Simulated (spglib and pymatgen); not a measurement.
Space group P6₃/mmc (No. 194); a = 4.0271 Å, b = 4.0271 Å, c = 5.6937 Å, α = 90.00°, β = 90.00°, γ = 120.00°

```
atom  site  symmetry       x       y       z
----  ----  --------  ------  ------  ------
Te      2c      -6m2  0.3333  0.6667  0.2500
Rh      2a      -3m.  0.0000  0.0000  0.0000
```

Problem. How many optical modes are there at Γ, of which symmetry, and which show in IR and Raman spectra?

Solution. Point group 6/mmm, 4 atoms in the primitive cell, 12 modes. Γ = B1g + E2g + 2A2u + B2u + 2E1u + E2u. Acoustic: A2u + E1u. IR active: A2u + E1u. Raman active: E2g. Silent: B1g + B2u + E2u. (Labels as in phonopy's character tables, standard setting.)

Coordinates from mp-1628 of the Materials Project (computed, not measured). (spglib and pymatgen; tolerance 0.01 Å.)
